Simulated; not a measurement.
Gas-phase reaction (SMILES): CC(C)(C)[SiH3] [tert-butylsilane] → CC(C)(C)[SiH2] + H atom; the H-Si bond at the site shown breaks (other sites are not compared here).

Geometries: B3LYP-D3(BJ)/def2-TZVP minima from the program, one conformer each, not searched for the lowest. Correlated levels leave the core frozen unless marked. Open shells are spin-unrestricted. No spin-orbit coupling. Non-relativistic. Basis-set limits of correlation are two-point, X^-3; Hartree-Fock from the larger set. [CCSD(T)-MP2]/basis is that difference in the basis named. Thermal terms are rigid-rotor harmonic-oscillator values from B3LYP-D3(BJ) frequencies at 298.15 K and 1 atm. 1 Eh = 627.5095 kcal/mol. Atoms have translation alone.

| species | E, RI-MP2/CBS(cc-pV(T+d)Z,cc-pV(Q+d)Z)+[CCSD(T)-MP2]/cc-pV(T+d)Z (Eh) | E, PBE/def2-TZVPD (Eh) | H - E (Eh) |
|---|---|---|---|
| CC(C)(C)[SiH3] | -448.51355 | -448.81144 | 0.15466 |
| CC(C)(C)[SiH2] | -447.85761 | -448.16695 | 0.14489 |
| H atom | -0.49995 | -0.49962 | 0.00236 |

Problem. Work out ΔE and ΔH at 298.15 K at the first level, then ΔH at the second.

Solution. 
1. ΔE = [(-447.85761) + (-0.49995)] - [(-448.51355)] = 0.15599 Eh = 97.9 kcal/mol at RI-MP2/CBS(cc-pV(T+d)Z,cc-pV(Q+d)Z)+[CCSD(T)-MP2]/cc-pV(T+d)Z.
2. The terms H - E add up to -0.00741 Eh, so ΔH = (0.15599 + (-0.00741))×627.5095 = 93.2 kcal/mol.
3. At PBE/def2-TZVPD the same steps give ΔE = 90.9 and ΔH = 86.3 kcal/mol, a shift of -6.9 from the first level.
4. These values are not checked against measurement here, since the tables used lack a sound gas-phase enthalpy of formation for at least one species.
